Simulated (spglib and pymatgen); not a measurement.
A powder of Cs2LiYCl6 is cubic.

Simulated powder pattern, Cu Kα, λ = 1.54184 Å (kinematic, ideal powder, no thermal factors, no anomalous dispersion; the 18 strongest lines at most, above 1 %, up to 2θ = 90°):

```json
[
 {"2θ (°)": "14.44", "I/Imax (%)": "20"},
 {"2θ (°)": "16.68", "I/Imax (%)": "10"},
 {"2θ (°)": "23.68", "I/Imax (%)": "100"},
 {"2θ (°)": "27.84", "I/Imax (%)": "12"},
 {"2θ (°)": "29.11", "I/Imax (%)": "75"},
 {"2θ (°)": "33.73", "I/Imax (%)": "84"},
 {"2θ (°)": "37.86", "I/Imax (%)": "6.5"},
 {"2θ (°)": "41.63", "I/Imax (%)": "47"},
 {"2θ (°)": "48.45", "I/Imax (%)": "56"},
 {"2θ (°)": "54.62", "I/Imax (%)": "21"},
 {"2θ (°)": "57.52", "I/Imax (%)": "28"},
 {"2θ (°)": "60.34", "I/Imax (%)": "19"},
 {"2θ (°)": "65.75", "I/Imax (%)": "24"},
 {"2θ (°)": "70.94", "I/Imax (%)": "8.7"},
 {"2θ (°)": "75.98", "I/Imax (%)": "12"},
 {"2θ (°)": "78.45", "I/Imax (%)": "11"},
 {"2θ (°)": "80.90", "I/Imax (%)": "25"},
 {"2θ (°)": "85.76", "I/Imax (%)": "6.1"}
]
```

Q: Assign Miller indices and find the cell.

A: With 1/d² = (h² + k² + l²)/a², the values of sin²θ stand in the ratios 3 : 4 : 8 : 11 : 12 : 16 : 20 : 24 : 32 : 40 : 44 : 48 : 56 : 64 : 72 : 76 : 80 : 88. Centring F, a = 10.628 Å, b = 10.628 Å, c = 10.628 Å, α = 90.00°, β = 90.00°, γ = 90.00°. Lines: 14.44° (111), 16.68° (200), 23.68° (220), 27.84° (311), 29.11° (222), 33.73° (400), 37.86° (420), 41.63° (422), 48.45° (440), 54.62° (620), 57.52° (622), 60.34° (444), 65.75° (642), 70.94° (800), 75.98° (822)+(660), 78.45° (662), 80.90° (840), 85.76° (664). The structure behind the pattern has space group Fm-3m (No. 225); the lines alone need not fix it.

Structure: Materials Project mp-567652, relaxed with DFT. Worked out with spglib and pymatgen to 0.01 Å.
